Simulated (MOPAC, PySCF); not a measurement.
C3H4O, SMILES `C=CC=O` (C–C–C–O torsion 180°), neutral singlet in the gas phase. 

Z-matrix (Å, degrees):
```
C
C 1 1.3312
H 2 1.0820 1 122.20
H 1 1.0841 2 122.34 3 0.00
H 2 1.0848 3 116.87 1 179.99
C 1 1.4702 4 116.61 2 180.00
O 6 1.2079 1 124.31 4 0.01
H 6 1.1108 7 121.00 1 -179.97
```
Charge 0, multiplicity 1.

All levels are single points at this geometry (B3LYP-D3(BJ)/def2-TZVP); Pople sets use spherical d functions. Orbital energies aren't observables, and empty levels follow the basis.

| level | HOMO (eV) | LUMO (eV) | gap (eV) | dipole (D) | vertical IE, Delta-SCF (eV) |
|---|---|---|---|---|---|
| TPSSh-D3(BJ)/def2-TZVP in PySCF | -6.69 | -2.36 | 4.33 | 3.26 | 9.76 |
| B3LYP/3-21G in PySCF | -6.79 | -1.61 | 5.18 | 2.90 | – |
| B3LYP/6-311+G** in PySCF | -7.42 | -2.22 | 5.20 | 3.46 | – |
| B3LYP/6-31G* in PySCF | -6.98 | -1.71 | 5.26 | 3.12 | 9.76 |
| BP86/6-31G* in PySCF | -5.68 | -2.64 | 3.03 | 2.98 | – |
| M06-2X/6-31G* in PySCF | -8.96 | -0.55 | 8.41 | 3.13 | – |
| PBE/6-31G* in PySCF | -5.54 | -2.54 | 3.00 | 2.95 | 9.58 |
| SVWN5/6-31G* in PySCF | -5.66 | -2.77 | 2.89 | 3.02 | 9.79 |
| HF/3-21G in PySCF | -10.77 | 2.56 | 13.33 | 3.48 | – |
| HF/6-31G* in PySCF | -10.77 | 2.54 | 13.32 | 3.66 | – |
| AM1 in MOPAC | -10.67 | -0.07 | 10.59 | 2.92 | – |
| PM6 in MOPAC | -10.21 | -0.60 | 9.62 | 3.56 | – |
| PM7 in MOPAC | -10.29 | -0.52 | 9.77 | 3.34 | – |
